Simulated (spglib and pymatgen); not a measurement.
# LiMg$_{4}$Al(MoO$_{4}$)$_{6}$: a form to analyse

Space group P1 (No. 1); a = 6.995 Å, b = 8.380 Å, c = 9.867 Å, α = 95.89°, β = 107.12°, γ = 101.61°

```tsv
atom	site	symmetry	x	y	z
Li	1a	1	0.9654	0.3913	0.2157
Mg	1a	1	0.4642	0.8061	0.0118
Mg	1a	1	0.5419	0.1928	0.0001
Mg	1a	1	0.7516	0.8016	0.5874
Mg	1a	1	0.2463	0.2003	0.4010
Al	1a	1	0.0391	0.6176	0.7934
Mo	1a	1	0.0178	0.7982	0.1157
Mo	1a	1	0.9803	0.2079	0.8747
Mo	1a	1	0.5067	0.4933	0.2576
Mo	1a	1	0.4980	0.5111	0.7461
Mo	1a	1	0.6984	0.1066	0.3394
Mo	1a	1	0.3018	0.8911	0.6638
O	1a	1	0.5534	0.2104	0.4241
O	1a	1	0.4517	0.7849	0.5877
O	1a	1	0.6456	0.3644	0.1822
O	1a	1	0.3378	0.6320	0.8161
O	1a	1	0.0121	0.6326	0.2099
O	1a	1	0.9928	0.3991	0.7946
O	1a	1	0.1469	0.9838	0.2421
O	1a	1	0.8560	0.0249	0.7438
O	1a	1	0.4502	0.6419	0.1454
O	1a	1	0.5407	0.3604	0.8542
O	1a	1	0.6648	0.5976	0.4319
O	1a	1	0.3467	0.4033	0.5752
O	1a	1	0.5532	0.0237	0.1478
O	1a	1	0.4452	0.9770	0.8498
O	1a	1	0.7584	0.8019	0.0263
O	1a	1	0.2346	0.1944	0.9634
O	1a	1	0.1332	0.7557	0.9664
O	1a	1	0.8524	0.2211	0.0071
O	1a	1	0.2652	0.3740	0.2645
O	1a	1	0.7555	0.6221	0.7430
O	1a	1	0.7439	0.9393	0.4291
O	1a	1	0.2480	0.0514	0.5687
O	1a	1	0.9509	0.2335	0.3639
O	1a	1	0.0491	0.7527	0.6560
```

Question: With the formal charges Li +1, Mg +2, Al +3, Mo +6, O -2, give the electrostatic site potentials and the Ewald energy per formula unit.

Answer: Ewald energy -1853.30 eV per LiMg4Al(MoO4)6 (-178816 kJ/mol). Potentials: Li (1a) -20.52 V, Mg (1a at 0.464, 0.806, 0.012) -26.13 V, Mg (1a at 0.542, 0.193, 0.000) -28.42 V, Mg (1a at 0.752, 0.802, 0.587) -28.62 V, Mg (1a at 0.246, 0.200, 0.401) -30.83 V, Al (1a) -35.38 V, Mo (1a at 0.018, 0.798, 0.116) -56.54 V, Mo (1a at 0.980, 0.208, 0.875) -56.75 V, Mo (1a at 0.507, 0.493, 0.258) -59.09 V, Mo (1a at 0.498, 0.511, 0.746) -56.98 V, Mo (1a at 0.698, 0.107, 0.339) -59.13 V, Mo (1a at 0.302, 0.891, 0.664) -57.36 V, O (1a at 0.553, 0.210, 0.424) 25.41 V, O (1a at 0.452, 0.785, 0.588) 27.25 V, O (1a at 0.646, 0.364, 0.182) 26.35 V, O (1a at 0.338, 0.632, 0.816) 30.45 V, O (1a at 0.012, 0.633, 0.210) 26.07 V, O (1a at 0.993, 0.399, 0.795) 30.12 V, O (1a at 0.147, 0.984, 0.242) 25.98 V, O (1a at 0.856, 0.025, 0.744) 26.93 V, O (1a at 0.450, 0.642, 0.145) 27.52 V, O (1a at 0.541, 0.360, 0.854) 27.50 V, O (1a at 0.665, 0.598, 0.432) 24.00 V, O (1a at 0.347, 0.403, 0.575) 24.06 V, O (1a at 0.553, 0.024, 0.148) 25.90 V, O (1a at 0.445, 0.977, 0.850) 26.80 V, O (1a at 0.758, 0.802, 0.026) 28.37 V, O (1a at 0.235, 0.194, 0.963) 27.31 V, O (1a at 0.133, 0.756, 0.966) 29.83 V, O (1a at 0.852, 0.221, 0.007) 25.50 V, O (1a at 0.265, 0.374, 0.264) 23.59 V, O (1a at 0.755, 0.622, 0.743) 28.21 V, O (1a at 0.744, 0.939, 0.429) 25.36 V, O (1a at 0.248, 0.051, 0.569) 25.08 V, O (1a at 0.951, 0.233, 0.364) 23.07 V, O (1a at 0.049, 0.753, 0.656) 27.72 V (zero of potential: the cell average). This is the point-charge term alone, without repulsion, polarisation or covalency.

The structure is the DFT-relaxed one (GGA, GGA+U or r2SCAN) of Materials Project entry mp-1222638. Worked out with spglib and pymatgen to 0.01 Å.
